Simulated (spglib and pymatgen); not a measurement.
```cif
data_Mo4O22Se4Sr2
_chemical_formula_sum 'Sr2 Mo4 Se4 O22'
_space_group_name_H-M_alt 'P-1'
_space_group_IT_number 2
_space_group_name_Hall '-P 1'
_cell_length_a 8.10171
_cell_length_b 8.27741
_cell_length_c 8.96496
_cell_angle_alpha 83.051
_cell_angle_beta 65.589
_cell_angle_gamma 67.290
loop_
_atom_site_label
_atom_site_type_symbol
_atom_site_symmetry_multiplicity
_atom_site_Wyckoff_symbol
_atom_site_fract_x
_atom_site_fract_y
_atom_site_fract_z
_atom_site_occupancy
Sr1 Sr 2 i 0.56950 0.22630 0.47580 1
Mo1 Mo 2 i 0.27600 0.62050 0.19450 1
Mo2 Mo 2 i 0.28140 0.03110 0.95140 1
Se1 Se 2 i 0.75080 0.55100 0.14460 1
Se2 Se 2 i 0.23890 0.22220 0.31270 1
O1 O 2 i 0.05490 0.60950 0.22070 1
O2 O 2 i 0.23710 0.71070 0.37890 1
O3 O 2 i 0.27040 0.82790 0.07550 1
O4 O 2 i 0.35980 0.36750 0.28450 1
O5 O 2 i 0.59690 0.52150 0.06330 1
O6 O 2 i 0.05770 0.18930 0.06950 1
O7 O 2 i 0.74600 0.03560 0.21190 1
O8 O 2 i 0.37610 0.22150 0.80690 1
O9 O 2 i 0.39720 0.09270 0.12680 1
O10 O 2 i 0.66710 0.48500 0.33710 1
O11 O 2 i 0.31830 0.09820 0.45020 1
```

Problem. Which lines does a powder of this crystal give with Cu Kα radiation (λ = 1.54184 Å)?

Solution. Simulated powder pattern, Cu Kα, λ = 1.54184 Å (kinematic, ideal powder, no thermal factors, no anomalous dispersion; the 30 strongest lines at most, above 1 %, up to 2θ = 90°):

| 2θ (°) | d (Å) | I/Imax (%) | hkl |
|---|---|---|---|
| 10.85 | 8.155 | 37 | (001) |
| 12.93 | 6.849 | 64 | (100) |
| 19.99 | 4.441 | 18 | (-1 0 1) |
| 23.82 | 3.736 | 23 | (201) |
| 25.15 | 3.541 | 68 | (212) |
| 25.24 | 3.529 | 71 | (012) |
| 25.32 | 3.517 | 100 | (0 -2 1) |
| 26.02 | 3.424 | 60 | (200) |
| 26.44 | 3.371 | 43 | (1 2 -1) |
| 26.45 | 3.369 | 11 | (202) |
| 28.07 | 3.178 | 8.9 | (122) |
| 29.05 | 3.074 | 8.1 | (222) |
| 29.65 | 3.013 | 18 | (-1 0 2)+(1 1 -2) |
| 30.13 | 2.966 | 21 | (103) |
| 31.99 | 2.798 | 13 | (213) |
| 33.26 | 2.693 | 12 | (2 2 -1) |
| 34.19 | 2.623 | 11 | (231) |
| 34.77 | 2.580 | 18 | (321) |
| 34.85 | 2.575 | 18 | (-1 2 1) |
| 36.61 | 2.454 | 8.0 | (302) |
| 37.53 | 2.396 | 14 | (031) |
| 37.65 | 2.389 | 7.3 | (320) |
| 39.74 | 2.268 | 10 | (2 -2 1) |
| 43.87 | 2.064 | 13 | (224) |
| 45.48 | 1.994 | 10.0 | (2 -2 3)+(-2 1 2) |
| 47.15 | 1.928 | 9.6 | (413) |
| 49.06 | 1.857 | 12 | (1 -2 4) |
| 51.40 | 1.778 | 21 | (1 4 -2)+(-1 3 2) |
| 52.97 | 1.729 | 8.6 | (315) |
| 53.08 | 1.725 | 8.9 | (115) |

Coordinates from mp-1200408 of the Materials Project (computed, not measured). By spglib and pymatgen, symprec 0.01 Å.
